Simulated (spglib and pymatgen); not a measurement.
```cif
data_Cl28K8Nb12O20
_chemical_formula_sum 'K8 Nb12 Cl28 O20'
_space_group_name_H-M_alt 'C2/c'
_space_group_IT_number 15
_space_group_name_Hall '-C 2yc'
_cell_length_a 17.08851
_cell_length_b 8.99940
_cell_length_c 11.31734
_cell_angle_alpha 90.000
_cell_angle_beta 112.841
_cell_angle_gamma 90.000
loop_
_space_group_symop_operation_xyz
  'x, y, z'
  '-x, -y, -z'
  '-x, y, -z+1/2'
  'x, -y, z+1/2'
  'x+1/2, y+1/2, z'
  '-x+1/2, -y+1/2, -z'
  '-x+1/2, y+1/2, -z+1/2'
  'x+1/2, -y+1/2, z+1/2'
loop_
_atom_site_label
_atom_site_type_symbol
_atom_site_symmetry_multiplicity
_atom_site_Wyckoff_symbol
_atom_site_fract_x
_atom_site_fract_y
_atom_site_fract_z
_atom_site_occupancy
K1 K 8 f 0.20450 0.03430 0.35670 1
Nb1 Nb 8 f 0.49710 0.28840 0.02710 1
Nb2 Nb 4 e 0.00000 0.46300 0.25000 1
Cl1 Cl 8 f 0.15220 0.21390 0.63400 1
Cl2 Cl 8 f 0.15680 0.20630 0.04620 1
Cl3 Cl 8 f 0.15200 0.42490 0.33870 1
Cl4 Cl 4 e 0.00000 0.09020 0.75000 1
O1 O 8 f 0.49770 0.10110 0.12540 1
O2 O 8 f 0.00220 0.28660 0.12100 1
O3 O 4 a 0.00000 0.00000 0.00000 1
```

### Question
How many optical modes are there at Γ, of which symmetry, and which show in IR and Raman spectra?

### Answer
Point group 2/m, 34 atoms in the primitive cell, 102 modes. Γ = 23Ag + 25Bg + 26Au + 28Bu. Acoustic: Au + 2Bu. IR active: 25Au + 26Bu. Raman active: 23Ag + 25Bg. Silent: none. (Labels as in phonopy's character tables, standard setting.)

The structure is the DFT-relaxed one (GGA, GGA+U or r2SCAN) of Materials Project entry mp-559790. By spglib and pymatgen, symprec 0.01 Å.
